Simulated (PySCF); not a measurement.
Gas-phase reaction: Si + SiO(OH)2 ⇌ H2SiO + SiO2

Method: PySCF energies plus ideal-gas RRHO corrections (1 bar). † marks an energy on the PBE0/def2-TZVP geometry and frequencies; other levels use their own. MP2 and CCSD(T) freeze the core. Open shells (unrestricted): Si (multiplicity 3); the rest are closed-shell singlets. Spin-orbit splitting is ignored; it lowers the true energy and changes the entropy of Si. B3LYP is the form with VWN-RPA correlation. SiO(OH)2, H2SiO: computed as isolated molecules; such fragments, hydroxides, amides, oligomers or adducts are transient or little studied in the gas. MP2 isn't extrapolated to the basis-set limit. CCSD(T) isn't extrapolated to the basis-set limit. Warning, large T1 diagnostic: H2SiO, SiO2 (CCSD(T)/def2-SVP†, CCSD(T)/def2-TZVPP†).

```
level                ΔH°(298 K), kJ
-------------------  --------------
B3LYP/def2-TZVP†                ___
BLYP/def2-TZVP†                 ___
CCSD(T)/def2-SVP†                -1
CCSD(T)/def2-TZVPP†             ___
MP2/def2-TZVPP†                 -39
PBE/def2-SVP                    -47
ωB97M-V/def2-TZVP†              ___
ωB97X-V/def2-TZVP†              -27
```

### Question
What belongs in the gaps?

### Answer

- B3LYP/def2-TZVP†, ΔH°(298 K), kJ: -37
- BLYP/def2-TZVP†, ΔH°(298 K), kJ: -79
- CCSD(T)/def2-TZVPP†, ΔH°(298 K), kJ: -10
- ωB97M-V/def2-TZVP†, ΔH°(298 K), kJ: -23
